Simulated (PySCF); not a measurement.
Gas-phase reaction: Ge2O2 + 2 HCOOH + 2 CH2OH ⇌ 2 Ge(OH)4 + C4H2

Energies from PySCF, thermal terms from the rigid-rotor harmonic-oscillator model, ideal gas at 1 bar. † marks an energy on the PBE0/def2-TZVP geometry and frequencies; other levels use their own. MP2 freezes the core. Open shells (unrestricted): CH2OH (multiplicity 2); the rest are closed-shell singlets. Ge: all electrons, no relativistic terms. Ge2O2, Ge(OH)4: computed as isolated molecules; such fragments, hydroxides, amides, oligomers or adducts are transient or little studied in the gas. MP2 isn't extrapolated to the basis-set limit.

MP2/def2-TZVPP† gives ΔH°(298 K) = -570 kJ.

Problem. What do PBE0/def2-TZVP, PBE/def2-TZVP†, BLYP/def2-TZVP† give?

Solution. PBE0/def2-TZVP: -383 kJ; PBE/def2-TZVP†: -340 kJ; BLYP/def2-TZVP†: -318 kJ. For scale, ΔH°(298 K) is -570 kJ at this level, -422 kJ at ωB97M-V/def2-TZVP†, and runs from -570 to -222 kJ over the 20 levels computed.
